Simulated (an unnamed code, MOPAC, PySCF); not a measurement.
Potential energy curve for NH, triplet.

Methods: FCI = full CI/def2-TZVP, frozen core in the unnamed code; UHF/def2-TZVP (unnamed code); UMP2 = MP2 on UHF/def2-TZVP, frozen core in the unnamed code; UCCSD = CCSD on UHF/def2-TZVP, frozen core in the unnamed code; UCCSD(T) = CCSD(T) on UHF/def2-TZVP, frozen core (unnamed code); CASSCF(6,5)/def2-TZVP (unnamed code); MRCISD+Q = FIC MRCISD+Q on CASSCF(6,5)/def2-TZVP, frozen core run with the unnamed code; NEVPT2 = unnamed code with SC NEVPT2 on CASSCF(6,5)/def2-TZVP, frozen core; NEVPT4(SD) = FIC NEVPT4(SD) on CASSCF(6,5)/def2-TZVP, frozen core run with the unnamed code; UCCSDT = CCSDT on UHF/def2-TZVP, frozen core (unnamed code); UCCSDT(Q) = unnamed code with CCSDT(Q) on UHF/def2-TZVP, frozen core; UKS-CAM-B3LYP = unnamed code with unrestricted CAM-B3LYP/def2-TZVP; UKS-PBE0 = unrestricted PBE0/def2-TZVP (unnamed code); UKS-PBE = unrestricted PBE/def2-TZVP run with the unnamed code; PM7, unrestricted, heats of formation (MOPAC); PM3, unrestricted, heats of formation (MOPAC); UKS-B3LYP/6-31G* = unrestricted B3LYP/6-31G*, spherical d in PySCF; UKS-B3LYP/3-21G = unrestricted B3LYP/3-21G in PySCF; UKS-B3LYP/6-311+G** = PySCF with unrestricted B3LYP/6-311+G**, spherical d; UKS-BP86/6-31G* = unrestricted BP86/6-31G*, spherical d run with PySCF 2.14.0.

Minimum and curvature come from a quartic fit to the scan points round the minimum, the wavenumber from the most abundant isotopes. The energy at the longest distance isn't given for restricted levels, nor where a curve turns over.

```json
[
 {"method": "FCI", "R at the minimum / Å": "1.043", "force constant / mdyn Å⁻¹": "5.79", "E(4.11 Å) − E(min) / eV": "3.358", "harmonic wavenumber / cm⁻¹": "3230"},
 {"method": "UHF", "R at the minimum / Å": "1.022", "force constant / mdyn Å⁻¹": "6.75", "E(4.11 Å) − E(min) / eV": "2.189", "harmonic wavenumber / cm⁻¹": "3490"},
 {"method": "UMP2", "R at the minimum / Å": "1.034", "force constant / mdyn Å⁻¹": "6.30", "E(4.11 Å) − E(min) / eV": "3.222", "harmonic wavenumber / cm⁻¹": "3370"},
 {"method": "UCCSD", "R at the minimum / Å": "1.040", "force constant / mdyn Å⁻¹": "5.93", "E(4.11 Å) − E(min) / eV": "3.314", "harmonic wavenumber / cm⁻¹": "3270"},
 {"method": "UCCSD(T)", "R at the minimum / Å": "1.043", "force constant / mdyn Å⁻¹": "5.82", "E(4.11 Å) − E(min) / eV": "3.351", "harmonic wavenumber / cm⁻¹": "3240"},
 {"method": "CASSCF(6,5)", "R at the minimum / Å": "1.048", "force constant / mdyn Å⁻¹": "5.46", "E(4.11 Å) − E(min) / eV": "2.781", "harmonic wavenumber / cm⁻¹": "3140"},
 {"method": "MRCISD+Q", "R at the minimum / Å": "1.042", "force constant / mdyn Å⁻¹": "5.82", "E(4.11 Å) − E(min) / eV": "3.333", "harmonic wavenumber / cm⁻¹": "3240"},
 {"method": "NEVPT2", "R at the minimum / Å": "1.046", "force constant / mdyn Å⁻¹": "5.72", "E(4.11 Å) − E(min) / eV": "3.268", "harmonic wavenumber / cm⁻¹": "3210"},
 {"method": "NEVPT4(SD)", "R at the minimum / Å": "1.043", "force constant / mdyn Å⁻¹": "5.79", "E(4.11 Å) − E(min) / eV": "3.321", "harmonic wavenumber / cm⁻¹": "3230"},
 {"method": "UCCSDT", "R at the minimum / Å": "1.043", "force constant / mdyn Å⁻¹": "5.80", "E(4.11 Å) − E(min) / eV": "3.354", "harmonic wavenumber / cm⁻¹": "3240"},
 {"method": "UCCSDT(Q)", "R at the minimum / Å": "1.043", "force constant / mdyn Å⁻¹": "5.79", "E(4.11 Å) − E(min) / eV": "3.356", "harmonic wavenumber / cm⁻¹": "3230"},
 {"method": "UKS-CAM-B3LYP", "R at the minimum / Å": "1.040", "force constant / mdyn Å⁻¹": "6.02", "E(4.11 Å) − E(min) / eV": "3.733", "harmonic wavenumber / cm⁻¹": "3300"},
 {"method": "UKS-PBE0", "R at the minimum / Å": "1.040", "force constant / mdyn Å⁻¹": "6.06", "E(4.11 Å) − E(min) / eV": "3.655", "harmonic wavenumber / cm⁻¹": "3310"},
 {"method": "UKS-PBE", "R at the minimum / Å": "1.052", "force constant / mdyn Å⁻¹": "5.54", "E(4.11 Å) − E(min) / eV": "3.797", "harmonic wavenumber / cm⁻¹": "3160"},
 {"method": "PM7", "R at the minimum / Å": "0.983", "force constant / mdyn Å⁻¹": "4.24", "E(4.11 Å) − E(min) / eV": "3.690", "harmonic wavenumber / cm⁻¹": "2770"},
 {"method": "PM3", "R at the minimum / Å": "0.974", "force constant / mdyn Å⁻¹": "7.07", "E(4.11 Å) − E(min) / eV": "3.977", "harmonic wavenumber / cm⁻¹": "3570"},
 {"method": "UKS-B3LYP/6-31G*", "R at the minimum / Å": "1.048", "force constant / mdyn Å⁻¹": "5.81", "E(4.11 Å) − E(min) / eV": "3.654", "harmonic wavenumber / cm⁻¹": "3240"},
 {"method": "UKS-B3LYP/3-21G", "R at the minimum / Å": "1.076", "force constant / mdyn Å⁻¹": "4.74", "E(4.11 Å) − E(min) / eV": "3.326", "harmonic wavenumber / cm⁻¹": "2920"},
 {"method": "UKS-B3LYP/6-311+G**", "R at the minimum / Å": "1.043", "force constant / mdyn Å⁻¹": "5.90", "E(4.11 Å) − E(min) / eV": "3.757", "harmonic wavenumber / cm⁻¹": "3260"},
 {"method": "UKS-BP86/6-31G*", "R at the minimum / Å": "1.059", "force constant / mdyn Å⁻¹": "5.42", "E(4.11 Å) − E(min) / eV": "3.838", "harmonic wavenumber / cm⁻¹": "3130"}
]
```

The unrestricted determinant behind UHF, UMP2, UCCSD, UCCSD(T), UCCSDT, UCCSDT(Q) is spin-contaminated at 1.42 to 4.11 Å (<S²> up to 3.0, against 2.00 for a pure triplet). The unrestricted determinant behind UKS-CAM-B3LYP, UKS-PBE0, UKS-PBE, UKS-B3LYP/6-31G*, UKS-B3LYP/3-21G, UKS-B3LYP/6-311+G**, UKS-BP86/6-31G* is spin-contaminated at 1.73 to 4.11 Å (<S²> up to 3.0, against 2.00 for a pure triplet).
